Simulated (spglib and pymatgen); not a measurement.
Film: EuInPt, Pnma (No. 62), a = 7.4316 Å, b = 4.4831 Å, c = 8.4696 Å, α = β = γ = 90.00°.

Substrate: Ge, Fd-3m, origin choice 1 (No. 227), a = b = c = 5.6749 Å, α = β = γ = 90.00°; face (110).

Problem. Find a small coincidence cell for low-index faces of EuInPt on Ge (110), and its misfit.

Solution. Several could match; the one computed here: lattice matching after Zur and McGill, cells up to 250 Å², about 3 % in length and 1 % in angle, strain as put on the film; geometry alone, chemistry at the interface ignored.

| film face | film meshes | substrate meshes | area (Å²) | side 1 (Å) | side 2 (Å) | angle (°) | strain 1 (%) | strain 2 (%) |
|---|---|---|---|---|---|---|---|---|
| (100) | 3 | 5 | 113.9 | 9.83 | 12.04 | 74.2 | +2.6 | -2.4 |
| (010) | none | – | – | – | – | – | – | – |
| (001) | none | – | – | – | – | – | – | – |
| (110) | none | – | – | – | – | – | – | – |

Ge: Structure: Materials Project mp-32, relaxed with DFT.

Coordinates from mp-21051 of the Materials Project (computed, not measured). By spglib and pymatgen, symprec 0.01 Å.
